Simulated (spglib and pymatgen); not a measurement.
Space group Cmcm (No. 63); a = 3.9927 Å, b = 11.5606 Å, c = 4.7929 Å, α = 90.00°, β = 90.00°, γ = 90.00°

| atom | site | symmetry | x | y | z |
|---|---|---|---|---|---|
| La | 4c | m2m | 0.0000 | 0.1350 | 0.7500 |
| Au | 4c | m2m | 0.0000 | 0.5870 | 0.2500 |

Question: Compute the powder pattern for neutron radiation (λ = 1.5401 Å).

Answer: Simulated powder pattern, neutron, λ = 1.5401 Å (kinematic, ideal powder, no thermal factors, coherent scattering alone; the 30 strongest lines at most, above 1 %, up to 2θ = 90°):

```
2θ (°)  I/Imax (%)       hkl
------  ----------  --------
30.11          100     (111)
30.90           35     (040)
32.25           17     (130)
36.25           24     (041)
37.43           97     (131)
37.49           41     (002)
45.38           29     (200)
49.34           31     (042)
50.27           15     (132)
51.03          8.2     (061)
55.91           25     (240)
59.42           20     (241)
60.27           37     (202)
60.61           27     (170)
63.12           28     (113)
63.95           15     (171)
66.84          8.6     (043)
67.60           37     (133)
67.64           15     (081)
69.27           37     (242)
70.65           10     (261)
73.48           41     (172)
74.34           22     (311)
78.52           31     (331)
79.98           13     (004)
84.50           13     (243)
85.25           23     (281)
86.50           14  (0 10 1)
88.17           14     (044)
88.50           11     (173)
```

The structure is the DFT-relaxed one (GGA, GGA+U or r2SCAN) of Materials Project entry mp-1002136. By spglib and pymatgen, symprec 0.01 Å.
